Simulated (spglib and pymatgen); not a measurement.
```cif
data_Cl16Sr4Zn4
_chemical_formula_sum 'Sr4 Zn4 Cl16'
_space_group_name_H-M_alt 'I41/a :1'
_space_group_IT_number 88
_space_group_name_Hall 'I 4bw -1bw'
_cell_length_a 6.50372
_cell_length_b 6.50372
_cell_length_c 14.42434
_cell_angle_alpha 90.000
_cell_angle_beta 90.000
_cell_angle_gamma 90.000
loop_
_space_group_symop_operation_xyz
  'x, y, z'
  '-y, x+1/2, z+1/4'
  '-x+1/2, -y+1/2, z+1/2'
  'y+1/2, -x, z+3/4'
  '-x, -y+1/2, -z+1/4'
  'y, -x, -z'
  'x+1/2, y, -z+3/4'
  '-y+1/2, x+1/2, -z+1/2'
  'x+1/2, y+1/2, z+1/2'
  '-y+1/2, x, z+3/4'
  '-x, -y, z'
  'y, -x+1/2, z+1/4'
  '-x+1/2, -y, -z+3/4'
  'y+1/2, -x+1/2, -z+1/2'
  'x, y+1/2, -z+1/4'
  '-y, x, -z'
loop_
_atom_site_label
_atom_site_type_symbol
_atom_site_symmetry_multiplicity
_atom_site_Wyckoff_symbol
_atom_site_fract_x
_atom_site_fract_y
_atom_site_fract_z
_atom_site_occupancy
Sr1 Sr 4 a 0.00000 0.00000 0.00000 1
Zn1 Zn 4 b 0.00000 0.00000 0.50000 1
Cl1 Cl 16 f 0.24154 0.34452 0.08118 1
```

Task: With the formal charges Sr +2, Zn +2, Cl -1, give the electrostatic site potentials and the Ewald energy per formula unit.

Result: Ewald energy -52.22 eV per SrZnCl4 (-5038 kJ/mol). Potentials: Sr (4a) -15.42 V, Zn (4b) -18.06 V, Cl (16f) 9.37 V (zero of potential: the cell average). This is the point-charge term alone, without repulsion, polarisation or covalency.

Coordinates from mp-23034 of the Materials Project (computed, not measured). (spglib and pymatgen; tolerance 0.01 Å.)
